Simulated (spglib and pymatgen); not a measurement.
# Zr₃(MnGa₃)₂: one structure

Space group Pmmn, origin choice 1 (No. 59); a = 5.4032 Å, b = 8.7547 Å, c = 7.7183 Å, α = 90.00°, β = 90.00°, γ = 90.00°

```tsv
atom	site	symmetry	x	y	z
Zr	4e	m..	0.0000	0.2807	0.1529
Zr	2a	mm2	0.0000	0.0000	0.7199
Mn	4d	-1	0.2500	0.2500	0.5000
Ga	4e	m..	0.5000	0.1869	0.2361
Ga	2a	mm2	0.0000	0.0000	0.3675
Ga	2b	mm2	0.0000	0.5000	0.4361
Ga	4f	.m.	0.2397	0.0000	0.0435
```

Problem. List the spots of the zero-order Laue zone for the beam along [210].

Solution. one of each Friedel pair, out to 0.65 1/Å (kinematic intensities, thin crystal, no double diffraction; above 0.5 % of the strongest):

```json
[
 {"hkl": "1 -2 1", "g (1/Å)": "0.321", "d (Å)": "3.112", "I (%)": "14"},
 {"hkl": "1 -2 -1", "g (1/Å)": "0.321", "d (Å)": "3.112", "I (%)": "14"},
 {"hkl": "003", "g (1/Å)": "0.389", "d (Å)": "2.573", "I (%)": "65"},
 {"hkl": "1 -2 2", "g (1/Å)": "0.392", "d (Å)": "2.552", "I (%)": "100"},
 {"hkl": "1 -2 -2", "g (1/Å)": "0.392", "d (Å)": "2.552", "I (%)": "100"},
 {"hkl": "1 -2 3", "g (1/Å)": "0.487", "d (Å)": "2.052", "I (%)": "3.8"},
 {"hkl": "1 -2 -3", "g (1/Å)": "0.487", "d (Å)": "2.052", "I (%)": "3.8"},
 {"hkl": "004", "g (1/Å)": "0.518", "d (Å)": "1.930", "I (%)": "38"},
 {"hkl": "2 -4 0", "g (1/Å)": "0.588", "d (Å)": "1.701", "I (%)": "8.0"},
 {"hkl": "1 -2 4", "g (1/Å)": "0.596", "d (Å)": "1.678", "I (%)": "1.0"},
 {"hkl": "1 -2 -4", "g (1/Å)": "0.596", "d (Å)": "1.678", "I (%)": "1.0"},
 {"hkl": "2 -4 1", "g (1/Å)": "0.602", "d (Å)": "1.661", "I (%)": "2.1"},
 {"hkl": "2 -4 -1", "g (1/Å)": "0.602", "d (Å)": "1.661", "I (%)": "2.1"},
 {"hkl": "2 -4 2", "g (1/Å)": "0.643", "d (Å)": "1.556", "I (%)": "87"},
 {"hkl": "2 -4 -2", "g (1/Å)": "0.643", "d (Å)": "1.556", "I (%)": "87"},
 {"hkl": "005", "g (1/Å)": "0.648", "d (Å)": "1.544", "I (%)": "1.1"}
]
```

The structure is the DFT-relaxed one (GGA, GGA+U or r2SCAN) of Materials Project entry mp-1191025. (spglib and pymatgen; tolerance 0.01 Å.)
